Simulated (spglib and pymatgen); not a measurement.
Simulated powder pattern, Co Kα, λ = 1.79026 Å (kinematic, ideal powder, no thermal factors, no anomalous dispersion; the 14 strongest lines at most, above 1 %, up to 2θ = 90°):

```
2θ (°)  I/Imax (%)
------  ----------
29.84           15
40.20          100
52.96           39
54.18           12
61.98          2.2
63.08          4.2
68.52           22
79.18           25
85.86          2.0
86.84          1.9
```

Task: To which candidate does the pattern belong?
A) TbNiAs, P-6m2 (No. 187), a = b = 4.0151 Å, c = 3.9315 Å, α = β = 90.00°, γ = 120.00°
B) Tb2ZnNi2, Immm (No. 71), a = 4.2348 Å, b = 5.3179 Å, c = 8.0696 Å, α = β = γ = 90.00°
C) Tb2Ni2Sn, Immm (No. 71), a = 4.2541 Å, b = 5.6255 Å, c = 8.3016 Å, α = β = γ = 90.00°
D) Tb2AlNi2, Immm (No. 71), a = 4.1752 Å, b = 5.3713 Å, c = 8.2936 Å, α = β = γ = 90.00°

Result: A, TbNiAs, P-6m2 (No. 187), a = b = 4.0151 Å, c = 3.9315 Å, α = β = 90.00°, γ = 120.00°

Other candidates: Tb2ZnNi2, DFT-relaxed, Materials Project mp-13535; Tb2AlNi2, DFT-relaxed, Materials Project mp-1069297; Tb2Ni2Sn, DFT-relaxed, Materials Project mp-1068217.

Structure: Materials Project mp-1206716, relaxed with DFT. By spglib and pymatgen, symprec 0.01 Å.
